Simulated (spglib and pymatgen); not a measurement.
Space group I4/mcm (No. 140); a = 8.7776 Å, b = 8.7776 Å, c = 13.8227 Å, α = 90.00°, β = 90.00°, γ = 90.00°

```json
[
 {"atom": "Tl", "site": "16l", "symmetry": "..m", "x": "0.3560", "y": "0.1440", "z": "0.1372"},
 {"atom": "Tl", "site": "4c", "symmetry": "4/m..", "x": "0.0000", "y": "0.0000", "z": "0.0000"},
 {"atom": "Se", "site": "8h", "symmetry": "m.2m", "x": "0.1625", "y": "0.3375", "z": "0.0000"},
 {"atom": "I", "site": "4a", "symmetry": "422", "x": "0.0000", "y": "0.0000", "z": "0.2500"}
]
```

In the conventional cell, repeated periodically, the Se atom at (0.1625, 0.3375, 0.0000) of the first cell is replaced by Sc; no atom relaxes.

Question: Which space group has the crystal after this change?

Answer: Orthorhombic, point group mm2 (order 4, from 16), Pearson symbol oS64. Geometry alone; nothing is said of energy. Sites in one of the equivalent settings:

Space group Amm2 (No. 38); a = 13.8227 Å, b = c = 12.4133 Å, α = β = γ = 90.00°

```tsv
atom	site	symmetry	x	y	z
Tl	4c	.m.	0.1372	0.0000	0.8560
Tl	4c	.m.	0.3628	0.0000	0.6440
Tl	8f	1	0.1372	0.3560	0.0000
Tl	8f	1	0.3628	0.1440	0.0000
Tl	4c	.m.	0.1372	0.0000	0.1440
Tl	4c	.m.	0.3628	0.0000	0.3560
Tl	4d	m..	0.0000	0.2500	0.2500
Se	4d	m..	0.0000	0.1625	0.0000
Sc	2a	mm2	0.0000	0.0000	0.6625
Se	2a	mm2	0.0000	0.0000	0.3375
I	8f	1	0.2500	0.2500	0.2500
Tl	4e	m..	0.5000	0.2500	0.2500
Se	4e	m..	0.5000	0.1625	0.5000
Se	2b	mm2	0.5000	0.5000	0.6625
Se	2b	mm2	0.5000	0.5000	0.3375
```

The structure is the DFT-relaxed one (GGA, GGA+U or r2SCAN) of Materials Project entry mp-23488. Worked out with spglib and pymatgen to 0.01 Å.
